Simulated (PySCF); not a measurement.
Gas-phase reaction: 3 Si2H6 + C3H3 (propargyl) + 3 CH3 = 6 CH3SiH2

Method: PySCF energies plus ideal-gas RRHO corrections (1 bar). † marks an energy on the PBE0/def2-TZVP geometry and frequencies; other levels use their own. MP2 and CCSD(T) freeze the core. 6-31G* has spherical d functions here. Open shells (unrestricted): C3H3 (propargyl) (multiplicity 2), CH3 (multiplicity 2), CH3SiH2 (multiplicity 2); the rest are closed-shell singlets. B3LYP is the form with VWN-RPA correlation. CH3SiH2: computed as isolated molecules; such fragments, hydroxides, amides, oligomers or adducts are transient or little studied in the gas. MP2 isn't extrapolated to the basis-set limit; its ΔH°(298 K) is -247.0 kJ in def2-SVP and -245.7 kJ in def2-TZVPP. CCSD(T) isn't extrapolated to the basis-set limit; its ΔH°(298 K) is -159.1 kJ in def2-SVP and -157.0 kJ in def2-TZVPP. The harmonic model lacks anharmonicity and excited electronic states, which grow with temperature; levels with a mode under 35 cm⁻¹ are left out. Internal rotation in Si2H6, CH3SiH2 is treated as a harmonic vibration of one conformer, which makes the entropy rough. Warning, large T1 diagnostic: C3H3 (propargyl) (CCSD(T)/def2-SVP†, CCSD(T)/def2-TZVPP†). Warning, spin contamination: C3H3 (propargyl) (CCSD(T)/def2-SVP†, CCSD(T)/def2-TZVPP†, HF/6-31G*, HF/def2-TZVP†, MP2/def2-SVP†).

```
level                ΔE electronic, kJ  ΔH°(298 K), kJ  ΔS°(298 K), J/K  ΔG°(1400 K), kJ
-------------------  -----------------  --------------  ---------------  ---------------
B3LYP/def2-TZVP†                  -203            -135              -52              -31
CCSD(T)/def2-SVP†                 -227            -159              -52              -55
CCSD(T)/def2-TZVPP†               -225            -157              -52              -53
HF/6-31G*                         -180             -98              -61               27
HF/def2-TZVP†                     -163             -95              -52                9
MP2/def2-SVP†                     -315            -247              -52             -143
PBE/def2-TZVP†                    -266            -198              -52              -94
PBE0/def2-SVP†                    -287            -218              -52             -114
r2SCAN/def2-TZVP†                 -245            -177              -52              -73
```
ΔH° is lowest at MP2/def2-SVP† and highest at HF/def2-TZVP†. No reference value is set beside these.
